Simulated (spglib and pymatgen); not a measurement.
Li₂ZnBr₄: a form to analyse

Space group Pnma (No. 62); a = 13.5573 Å, b = 7.8523 Å, c = 6.4426 Å, α = β = γ = 90.00°

| atom | site | symmetry | x | y | z |
|---|---|---|---|---|---|
| Li | 4a | -1 | 0.0000 | 0.0000 | 0.0000 |
| Li | 4c | .m. | 0.2651 | 0.2500 | 0.0039 |
| Zn | 4c | .m. | 0.0875 | 0.2500 | 0.4102 |
| Br | 4c | .m. | 0.0893 | 0.2500 | 0.7801 |
| Br | 4c | .m. | 0.4248 | 0.2500 | 0.2499 |
| Br | 8d | 1 | 0.1668 | 0.0067 | 0.2497 |

Primitive lattice vectors (Å):
```
13.5573   0.0000   0.0000
 0.0000   7.8523   0.0000
 0.0000   0.0000   6.4426
```

Task: Give the reciprocal lattice vectors (with 2π) and the volume of the Brillouin zone.

Result: rows in 1/Å:
```
0.4635  0.0000  0.0000
0.0000  0.8002  0.0000
0.0000  0.0000  0.9753
```

Zone volume 0.3617 Å⁻³.

Task: How many irreducible k-points remain of a Γ-centred 4×6×8 mesh, with time reversal?

Result: 60 of 192.

Structure: Materials Project mp-28829, relaxed with DFT. Worked out with spglib and pymatgen to 0.01 Å.
